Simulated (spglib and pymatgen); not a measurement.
# AlVCrC in P-3m1

Space group P-3m1 (No. 164); a = b = 2.881 Å, c = 12.870 Å, α = β = 90.00°, γ = 120.00°

| atom | site | symmetry | x | y | z |
|---|---|---|---|---|---|
| Al | 2d | 3m. | 0.6667 | 0.3333 | 0.2567 |
| V | 2d | 3m. | 0.3333 | 0.6667 | 0.0876 |
| Cr | 2d | 3m. | 0.3333 | 0.6667 | 0.4175 |
| C | 1b | -3m. | 0.0000 | 0.0000 | 0.5000 |
| C | 1a | -3m. | 0.0000 | 0.0000 | 0.0000 |

Q: Expand the sites to the full conventional cell.

A: 8 atoms, in fractional coordinates:

| atom | x | y | z |
|---|---|---|---|
| Al | 0.3333 | 0.6667 | 0.7433 |
| Al | 0.6667 | 0.3333 | 0.2567 |
| V | 0.3333 | 0.6667 | 0.0876 |
| V | 0.6667 | 0.3333 | 0.9124 |
| Cr | 0.3333 | 0.6667 | 0.4175 |
| Cr | 0.6667 | 0.3333 | 0.5825 |
| C | 0.0000 | 0.0000 | 0.5000 |
| C | 0.0000 | 0.0000 | 0.0000 |

Structure: Materials Project mp-1228847, relaxed with DFT. (spglib and pymatgen; tolerance 0.01 Å.)
